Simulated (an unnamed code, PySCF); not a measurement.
C2H11FSi3, SMILES F[C@@H]([SiH3])[SiH2]C[SiH3]. Atoms are numbered in the order given.

```xyz
17

F     -2.0698     1.8956     0.0016
C     -1.5153     0.6240     0.2768
Si    -2.3732    -0.6332    -0.8675
Si     0.3780     0.7713     0.0968
C      1.2054    -0.8715     0.5137
Si     3.0937    -0.8722     0.4433
H     -1.7544     0.3685     1.3274
H     -2.0347    -0.3305    -2.2859
H     -3.8488    -0.5598    -0.6801
H     -1.8935    -2.0060    -0.5287
H      0.8525     1.8474     1.0131
H      0.6860     1.1655    -1.3072
H      0.8339    -1.6457    -0.1803
H      0.8963    -1.1803     1.5282
H      3.5565    -0.4938    -0.9238
H      3.6448     0.1117     1.4202
H      3.6327    -2.2246     0.7725
```

Geometry optimised at B3LYP-D3(BJ)/def2-SVP. The structure was generated by enumeration; whether it is a known compound was not checked. The values are those of a single conformer.

Two levels are set side by side: PBE-D3(BJ)/def2-SVP (unnamed code) and B3LYP-D3(BJ)/def2-SVP (unnamed code). Each level has its own optimised geometry; the coordinates shown are those of the second. Frequencies come from the Hessian of PySCF at each geometry. Differences are taken from unrounded values.

```csv
quantity,B3LYP-D3(BJ)
mean bond length (Å),1.515
bond F1–C2 (Å),1.414
bond C2–Si3 (Å),1.904
bond C2–Si4 (Å),1.907
bond Si4–C5 (Å),1.886
bond C5–Si6 (Å),1.890
bond C2–H7 (Å),1.107
bond Si3–H8 (Å),1.489
bond Si3–H9 (Å),1.489
bond Si3–H10 (Å),1.493
bond Si4–H11 (Å),1.491
bond Si4–H12 (Å),1.490
bond C5–H13 (Å),1.104
bond C5–H14 (Å),1.105
bond Si6–H15 (Å),1.492
bond Si6–H16 (Å),1.492
bond Si6–H17 (Å),1.493
highest harmonic wavenumber (cm⁻¹),3092
mean harmonic wavenumber (cm⁻¹),1108
zero-point energy (kcal/mol),71.25
```

Problem. What does PBE-D3(BJ) give, and how far is it from B3LYP-D3(BJ)? (An estimate is asked for; the answer gives what the named calculation found.)

Solution. 
| quantity | PBE-D3(BJ) | PBE-D3(BJ) minus B3LYP-D3(BJ) |
|---|---|---|
| mean bond length (Å) | 1.526 | 0.010 |
| bond F1–C2 (Å) | 1.417 | 0.003 |
| bond C2–Si3 (Å) | 1.912 | 0.007 |
| bond C2–Si4 (Å) | 1.916 | 0.009 |
| bond Si4–C5 (Å) | 1.893 | 0.007 |
| bond C5–Si6 (Å) | 1.896 | 0.006 |
| bond C2–H7 (Å) | 1.117 | 0.009 |
| bond Si3–H8 (Å) | 1.502 | 0.013 |
| bond Si3–H9 (Å) | 1.503 | 0.013 |
| bond Si3–H10 (Å) | 1.507 | 0.013 |
| bond Si4–H11 (Å) | 1.505 | 0.014 |
| bond Si4–H12 (Å) | 1.504 | 0.014 |
| bond C5–H13 (Å) | 1.112 | 0.008 |
| bond C5–H14 (Å) | 1.112 | 0.007 |
| bond Si6–H15 (Å) | 1.505 | 0.013 |
| bond Si6–H16 (Å) | 1.505 | 0.013 |
| bond Si6–H17 (Å) | 1.506 | 0.013 |
| highest harmonic wavenumber (cm⁻¹) | 3047 | -45 |
| mean harmonic wavenumber (cm⁻¹) | 1073 | -34 |
| zero-point energy (kcal/mol) | 69.03 | -2.22 |

Exact exchange shortens and stiffens bonds; PBE has none. Differences between two approximate levels are no errors against the true value.
